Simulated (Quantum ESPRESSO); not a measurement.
Output of a Quantum ESPRESSO run (abridged):

```
     file Cd.pbe-dn-rrkjus_psl.0.3.1.UPF: wavefunction(s)  4D renormalized
     Message from routine setup:
     using ibrav=0 with symmetry is DISCOURAGED, use correct ibrav instead
     G-vector sticks info
     --------------------
     sticks:   dense  smooth     PW     G-vecs:    dense   smooth      PW
     Sum        1495     745    223                38013    13371    2229

     bravais-lattice index     =            0
     lattice parameter (alat)  =       7.7380  a.u.
     unit-cell volume          =     327.6233 (a.u.)^3
     number of atoms/cell      =            2
     number of atomic types    =            2
     number of electrons       =        18.00
     number of Kohn-Sham states=           13
     kinetic-energy cutoff     =      45.0000  Ry
     charge density cutoff     =     360.0000  Ry
     scf convergence threshold =      1.0E-09
     mixing beta               =       0.7000
     number of iterations used =            8  plain     mixing
     Exchange-correlation=  SLA  PW   PBX  PBC
                           (   1   4   3   4   0   0   0)

     crystal axes: (cart. coord. in units of alat)
               a(1) = (   0.000000   0.707107   0.707107 )
               a(2) = (   0.707107   0.000000   0.707107 )
               a(3) = (   0.707107   0.707107   0.000000 )

     reciprocal axes: (cart. coord. in units 2 pi/alat)
               b(1) = ( -0.707107  0.707107  0.707107 )
               b(2) = (  0.707107 -0.707107  0.707107 )
               b(3) = (  0.707107  0.707107 -0.707107 )

     ./Cd.pbe-dn-rrkjus_psl.0.3.1.UPF
     Pseudo is Ultrasoft + core correction, Zval = 12.0
     Using radial grid of 1239 points,  6 beta functions with:
     Q(r) pseudized with 0 coefficients

     ./s_pbe_v1.4.uspp.F.UPF
     Pseudo is Ultrasoft + core correction, Zval =  6.0
     Using radial grid of  907 points,  6 beta functions with:
     Q(r) pseudized with  8 coefficients,  rinner =    1.300   1.300   1.300
                                                       1.300   1.300

     atomic species   valence    mass     pseudopotential
     Cd               12.00   112.41400     Cd( 1.00)
     S                 6.00    32.06000     S ( 1.00)

     24 Sym. Ops. (no inversion) found

   Cartesian axes

     site n.     atom                  positions (alat units)
         1        Cd     tau(   1) = (   0.0000000   0.0000000   0.0000000  )
         2        S      tau(   2) = (   0.3535534   0.3535534   0.3535534  )

     number of k points=    20  Fermi-Dirac smearing, width (Ry)=  0.0015
                       cart. coord. in units 2pi/alat
        k(    1) = (   0.0000000   0.0000000   0.0000000), wk =   0.0058309
        k(    2) = (   0.1010153   0.1010153  -0.1010153), wk =   0.0466472
        k(    3) = (   0.2020305   0.2020305  -0.2020305), wk =   0.0466472
   [... 17 lines left out ...]

     Dense  grid:    38013 G-vectors     FFT dimensions: (  48,  48,  48)

     Smooth grid:    13371 G-vectors     FFT dimensions: (  36,  36,  36)

     Initial potential from superposition of free atoms

     starting charge      17.9951, renormalised to      18.0000

     Self-consistent Calculation

     iteration #  1     ecut=    45.00 Ry     beta= 0.70
     Davidson diagonalization with overlap
     ethr =  1.00E-02,  avg # of iterations =  5.0

     Threshold (ethr) on eigenvalues was too large:
     Diagonalizing with lowered threshold

     Davidson diagonalization with overlap
     ethr =  4.65E-04,  avg # of iterations =  2.2

     total energy              =    -146.40650624 Ry
     estimated scf accuracy    <       0.08260076 Ry

     iteration #  2     ecut=    45.00 Ry     beta= 0.70
     Davidson diagonalization with overlap
     ethr =  4.59E-04,  avg # of iterations =  2.5

     total energy              =    -146.42887327 Ry
     estimated scf accuracy    <       0.01639064 Ry

     iteration #  3     ecut=    45.00 Ry     beta= 0.70
     Davidson diagonalization with overlap
     ethr =  9.11E-05,  avg # of iterations =  2.2

     total energy              =    -146.43175976 Ry
     estimated scf accuracy    <       0.00035180 Ry

   [... 4 blocks of this kind left out ...]

     iteration #  8     ecut=    45.00 Ry     beta= 0.70
     Davidson diagonalization with overlap
     ethr =  3.02E-10,  avg # of iterations =  4.6

     total energy              =    -146.43189828 Ry
     estimated scf accuracy    <          1.4E-09 Ry

     iteration #  9     ecut=    45.00 Ry     beta= 0.70
     Davidson diagonalization with overlap
     ethr =  7.98E-12,  avg # of iterations =  4.3

     End of self-consistent calculation

          k = 0.0000 0.0000 0.0000 (  1687 PWs)   bands (ev):

    -6.8292  -2.0332  -2.0332  -2.0332  -1.5101  -1.5101   5.7011   5.7011
     5.7011   6.8652  12.1973  12.1973  12.1973

          k = 0.1010 0.1010-0.1010 (  1690 PWs)   bands (ev):

    -6.7448  -2.0022  -2.0022  -1.9619  -1.5116  -1.5116   4.4480   5.5365
     5.5365   7.8515  11.9112  12.4534  12.4534

   [... 18 blocks of this kind left out ...]

     the Fermi energy is     6.4435 ev

!    total energy              =    -146.43189828 Ry
     estimated scf accuracy    <          6.9E-10 Ry
     smearing contrib. (-TS)   =      -0.00000000 Ry
     internal energy E=F+TS    =    -146.43189828 Ry

     The total energy is F=E-TS. E is the sum of the following terms:
     one-electron contribution =     -47.10069166 Ry
     hartree contribution      =      38.04398437 Ry
     xc contribution           =     -51.40831994 Ry
     ewald contribution        =     -85.96687104 Ry

     convergence has been achieved in   9 iterations

     Forces acting on atoms (cartesian axes, Ry/au):

     atom    1 type  1   force =     0.00000000   -0.00000000    0.00000000
     atom    2 type  2   force =     0.00000000    0.00000000    0.00000000

     Total force =     0.000000     Total SCF correction =     0.000000

          total   stress  (Ry/bohr**3)                   (kbar)     P=       37.10
   0.00025220   0.00000000  -0.00000000           37.10        0.00       -0.00
   0.00000000   0.00025220   0.00000000            0.00       37.10        0.00
  -0.00000000  -0.00000000   0.00025220           -0.00       -0.00       37.10

   JOB DONE.
```

### Question
Write an input that gives this output.

### Answer
Other spellings and defaults could give the same log, and not every line can be read from it. The input that was run (DFT, PBE, plane waves, SSSP 1.1.2 efficiency (PBE) pseudopotentials):

```fortran
&CONTROL
  calculation = 'scf'
  prefix = 'run'
  outdir = './tmp'
  pseudo_dir = './'
  tprnfor = .true.
  tstress = .true.
/
&SYSTEM
  ibrav = 0
  celldm(1) = 7.73802155
  nat = 2
  ntyp = 2
  ecutwfc = 45
  ecutrho = 360
  occupations = 'smearing'
  smearing = 'fd'
  degauss = 0.00147
/
&ELECTRONS
  conv_thr = 1.0d-9
/
ATOMIC_SPECIES
Cd   112.4140  Cd.pbe-dn-rrkjus_psl.0.3.1.UPF
S     32.0600  s_pbe_v1.4.uspp.F.UPF
ATOMIC_POSITIONS {crystal}
Cd    0.00000000    0.00000000    0.00000000
S     0.25000000    0.25000000    0.25000000
K_POINTS {automatic}
7 7 7  0 0 0
CELL_PARAMETERS {alat}
   0.00000000     0.70710678     0.70710678
   0.70710678     0.00000000     0.70710678
   0.70710678     0.70710678     0.00000000
```

The starting cell has typed, rounded lattice constants, without a prior relaxation at this level. Its lattice was rescaled by up to half a per cent. With a pressure of about 4 GPa the cell is away from its equilibrium volume at this level.
